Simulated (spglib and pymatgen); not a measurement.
```cif
data_Er4Ga8Pd4
_chemical_formula_sum 'Er4 Ga8 Pd4'
_space_group_name_H-M_alt 'Cmcm'
_space_group_IT_number 63
_space_group_name_Hall '-C 2c 2'
_cell_length_a 4.37962
_cell_length_b 10.03290
_cell_length_c 6.53137
_cell_angle_alpha 90.000
_cell_angle_beta 90.000
_cell_angle_gamma 90.000
loop_
_atom_site_label
_atom_site_type_symbol
_atom_site_symmetry_multiplicity
_atom_site_Wyckoff_symbol
_atom_site_fract_x
_atom_site_fract_y
_atom_site_fract_z
_atom_site_occupancy
Er1 Er 4 c 0.00000 0.58789 0.25000 1
Ga1 Ga 8 f 0.00000 0.12728 0.55385 1
Pd1 Pd 4 c 0.00000 0.29917 0.25000 1
```

### Question
Do the factor-group analysis of the Γ-point phonons.

### Answer
Point group mmm, 8 atoms in the primitive cell, 24 modes. Γ = 4Ag + 3B1g + B2g + 4B3g + Au + 4B1u + 4B2u + 3B3u. Acoustic: B1u + B2u + B3u. IR active: 3B1u + 3B2u + 2B3u. Raman active: 4Ag + 3B1g + B2g + 4B3g. Silent: Au. (Labels as in phonopy's character tables, standard setting.)

The structure is the DFT-relaxed one (GGA, GGA+U or r2SCAN) of Materials Project entry mp-1079745. (spglib and pymatgen; tolerance 0.01 Å.)
